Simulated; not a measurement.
A self-consistent single point of MnGeIr (Pnma, 12 atoms in the cell) with the unnamed code.

Method: PBEsol, default PAW files made with PBE (plane waves; the unnamed code).

```yaml
crystal:
  lattice:
    - [6.15674, 0.00000, 0.00000]
    - [0.00000, 3.97856, 0.00000]
    - [0.00000, 0.00000, 7.45599]
  atoms:
    - { symbol: Mn, position: [0.53142, 0.25000, 0.18559], spin: 4.0 }
    - { symbol: Mn, position: [0.46858, 0.75000, 0.81441], spin: 4.0 }
    - { symbol: Mn, position: [0.96858, 0.75000, 0.68559], spin: 4.0 }
    - { symbol: Mn, position: [0.03142, 0.25000, 0.31441], spin: 4.0 }
    - { symbol: Ge, position: [0.76211, 0.25000, 0.87820] }
    - { symbol: Ge, position: [0.23789, 0.75000, 0.12180] }
    - { symbol: Ge, position: [0.73789, 0.75000, 0.37820] }
    - { symbol: Ge, position: [0.26211, 0.25000, 0.62180] }
    - { symbol: Ir, position: [0.66434, 0.25000, 0.56190] }
    - { symbol: Ir, position: [0.33566, 0.75000, 0.43810] }
    - { symbol: Ir, position: [0.83566, 0.75000, 0.06190] }
    - { symbol: Ir, position: [0.16434, 0.25000, 0.93810] }
```
(The spins are starting values, not results.)

Reference input (self-consistent single point, DFT, PBEsol, plane waves, default PAW files made with PBE): kpoints.mp_grid.grid = 4 6 3; kpoints.mp_grid.shift = 0.5 0.5 0.5; hamiltonian.xc = pbesol; hamiltonian.pseudopotentials = {kind: paw} (the program's default PAW files); magnetization.spin_polarized = true; scf.occupations.method = cold; scf.occupations.width = 0.1 eV. This run's input differs from it in these lines:

```diff
@@ -32,3 +32,3 @@
     method: cold
-    width: 0.1
+    width: 0.3
 output:
```

Output (repeated stretches shortened):

```
SCF iter   1: F=—  HF=-79687.506464 eV  |F-HF|=—  |Δ(HF+E_count)|=         —  Δρ=2.76e-2 (↑2.76e-2 ↓2.11e-2)  dr2=5.91e0  dr2_m=1.44e-1  M=14.892 μB ∫|m|=15.823 μB  β_m=0.30  ethr=3.10e-3  ⟨swp⟩=4.5  Hψ=8452  notcnv=0
Mixer restart at iter 1: flushing history
all-band conjugate gradients solve this SCF's bands
preconditioner: auto → Kerker (q_TF=auto, 2.732 Å⁻¹)
spin=Collinear: Kerker preconditioning applied to the charge; magnetization (m = ρ↑ − ρ↓) channel mixes plain (no charge-response kernel on spin).
   [... lines left out ...]
SCF iter  15: F=—  HF=-79687.176301 eV  |F-HF|=—  |Δ(HF+E_count)|=   4.61e-7  S|Δr|=    0.00e0  Δρ=6.69e-6 (↑6.69e-6 ↓4.28e-6)  dr2=3.97e-7  dr2_m=1.39e-8  M=14.763 μB ∫|m|=16.047 μB  β_m=0.89  ethr=1.77e-9  ⟨swp⟩=2.3  Hψ=3419  notcnv=0  defer=339
SCF iter  16: F=-79687.176301 eV  HF=-79687.176301 eV  |F-HF|=6.47e-8  |Δ(HF+E_count)|=   5.26e-8  S|Δr|=    0.00e0  Δρ=2.45e-6 (↑2.45e-6 ↓1.75e-6)  dr2=3.15e-8  dr2_m=1.14e-9  M=14.763 μB ∫|m|=16.047 μB  ethr=5.43e-11  ⟨swp⟩=7.1  Hψ=12125  notcnv=0
SCF 1 converged in 16 iterations: F = -79687.176301 eV  dr2 = 3.15e-8
Stability not checked (fill_not_monotonic)
Magnetization: 14.7632 μB (99.3816 up, 84.6184 down)
Absolute magnetization: 16.0577 μB (∫|ρ↑−ρ↓|, with the PAW one-centre terms)
Spin contamination: 0.8123 ħ² per cell (⟨S²⟩ above its minimum at these occupations)
Per-site moments (μB) at R_I (Å): [(3.543536102303738, 1.1122240943116697), (3.543536102303736, 1.11222409431167), (3.543536102303739, 1.1122240943116695), (3.5435361023037393, 1.1122240943116697), (-0.05150899506487473, 1.0039995634326322), [...]
Free energy (F): -79687.176301 eV
Internal energy: -79687.204794 eV  (E = F + TS)
   [... lines left out ...]
Fermi energy:    17.088122 eV
   [... lines left out ...]
  atom  12  Ir     0.00714354    -0.00000000     0.01083609
--- Stress (GPa, compression-positive) ---
       -8.071616       0.000000       0.000000
        0.000000      -8.161692       0.000000
        0.000000       0.000000      -7.863227
  P = ⅓ Tr σ = -8.0322 GPa (-80.322 kbar)
  The stress holds the Pulay correction. Without it, at fixed plane waves, as pw.x and ABINIT print it: P = -8.0865 GPa
```

The run converged in 16 iterations. Against the reference run the free energy hardly moves (within 1 meV/atom), the pressure goes from -7.90 to -8.03 GPa, the largest force hardly changes (0.119 to 0.120 eV/Å) and the size of the net moment moves little (1.24 to 1.23 μB/atom).

The starting cell comes from a database of computed structures (which also holds hypothetical and non-ambient phases and stackings), without a prior relaxation at this level. The magnetic order is the one reached from the typed start; others were not searched systematically. With a pressure of about -8 GPa the cell is away from its equilibrium volume at this level. The unnamed code's pressure includes its estimate of the finite-basis (Pulay) stress.

Cost on one core of a shared machine: roughly 50 s.

Keys are those of the unnamed code.
